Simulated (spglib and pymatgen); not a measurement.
**Cs3Cr2I9: one structure**

Given:

```cif
data_Cr4Cs6I18
_chemical_formula_sum 'Cs6 Cr4 I18'
_space_group_name_H-M_alt 'P 1'
_space_group_IT_number 1
_cell_length_a 10.74310
_cell_length_b 10.74310
_cell_length_c 10.74310
_cell_angle_alpha 81.242
_cell_angle_beta 81.242
_cell_angle_gamma 81.242
loop_
_space_group_symop_operation_xyz
  'x, y, z'
loop_
_atom_site_label
_atom_site_type_symbol
_atom_site_fract_x
_atom_site_fract_y
_atom_site_fract_z
_atom_site_occupancy
Cs1 Cs 0.91075 0.25000 0.58925 1
Cs2 Cs 0.08925 0.75000 0.41075 1
Cs3 Cs 0.58925 0.91075 0.25000 1
Cs4 Cs 0.41075 0.08925 0.75000 1
Cs5 Cs 0.25000 0.58925 0.91075 1
Cs6 Cs 0.75000 0.41075 0.08925 1
Cr1 Cr 0.83448 0.83448 0.83448 1
Cr2 Cr 0.16552 0.16552 0.16552 1
Cr3 Cr 0.66552 0.66552 0.66552 1
Cr4 Cr 0.33448 0.33448 0.33448 1
I1 I 0.40453 0.25000 0.09547 1
I2 I 0.59547 0.75000 0.90453 1
I3 I 0.09547 0.40453 0.25000 1
I4 I 0.90453 0.59547 0.75000 1
I5 I 0.25000 0.09547 0.40453 1
I6 I 0.75000 0.90453 0.59547 1
I7 I 0.93530 0.09495 0.26155 1
I8 I 0.06470 0.90505 0.73845 1
I9 I 0.26155 0.93530 0.09495 1
I10 I 0.73845 0.06470 0.90505 1
I11 I 0.09495 0.26155 0.93530 1
I12 I 0.90505 0.73845 0.06470 1
I13 I 0.23845 0.40505 0.56470 1
I14 I 0.76155 0.59495 0.43530 1
I15 I 0.40505 0.56470 0.23845 1
I16 I 0.59495 0.43530 0.76155 1
I17 I 0.56470 0.23845 0.40505 1
I18 I 0.43530 0.76155 0.59495 1
```

Question: Determine the space group and list the independent atoms.

Answer: Trigonal, point group -3m, Pearson symbol hR28; the primitive cell holds 28 atoms. Sites, in one of the equivalent choices of origin:

Space group R-3c, hexagonal axes (No. 167); a = 13.9886 Å, b = 13.9886 Å, c = 21.2529 Å, α = 90.00°, β = 90.00°, γ = 120.00°

```
atom  site  symmetry       x       y       z
----  ----  --------  ------  ------  ------
Cs     18e        .2  0.3392  0.3392  0.7500
Cr     12c        3.  0.0000  0.0000  0.1655
I      18e        .2  0.1545  0.1545  0.2500
I      36f         1  0.1643  0.0023  0.0973
```

Structure: Materials Project mp-541738, relaxed with DFT. Worked out with spglib and pymatgen to 0.01 Å.
